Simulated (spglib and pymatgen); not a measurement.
This cell was written in a non-standard basis with a shifted origin.

```xyz
20
Lattice="9.4543 -9.4543 -3.1004 9.4543 9.4543 0.0000 -9.4543 0.0000 3.1004" Properties=species:S:1:pos:R:3 pbc="T T T"
B      5.9387     1.2395    -0.1210
B      1.2115    -1.1536    -0.1210
B      3.5456    -3.4877    -0.1210
B      8.2727     3.5736    -0.1210
Rh     9.2163    -1.6445    -1.6713
Rh     0.2679     3.0827     1.4292
Rh    -3.0248    -0.2101     1.4292
Rh     3.0547     4.5171     1.4292
Rh    13.9435     1.7303    -1.6713
Rh     7.7819    -4.4313    -1.6713
Rh    11.8329    -2.3207    -1.6713
Rh     7.1057    -7.0478    -1.6713
Rh     4.9951     6.4575     1.4292
Rh    11.1567     0.2959    -1.6713
Sc     4.0311    -0.6681    -0.1210
Sc     5.4532     4.0590    -0.1210
Sc     0.7260    -3.9732    -0.1210
Sc     2.3785    -7.0478    -0.1210
Sc     8.7582     0.7540    -0.1210
Sc     7.1057    -2.3207    -0.1210
```

Problem. Determine the space group and list the independent atoms.

Solution. Tetragonal, point group 4/mmm, Pearson symbol tP20; the primitive cell holds 20 atoms. Sites, in one of the equivalent choices of origin:

Space group P4/mbm (No. 127); a = b = 9.4543 Å, c = 3.1004 Å, α = β = γ = 90.00°

```tsv
atom	site	symmetry	x	y	z
Sc	4g	m.2m	0.1748	0.3252	0.0000
Sc	2a	4/m..	0.0000	0.0000	0.0000
B	4g	m.2m	0.3766	0.1234	0.0000
Rh	8j	m..	0.2232	0.0715	0.5000
Rh	2c	m.mm	0.0000	0.5000	0.5000
```

Coordinates from mp-542020 of the Materials Project (computed, not measured). (spglib and pymatgen; tolerance 0.01 Å.)
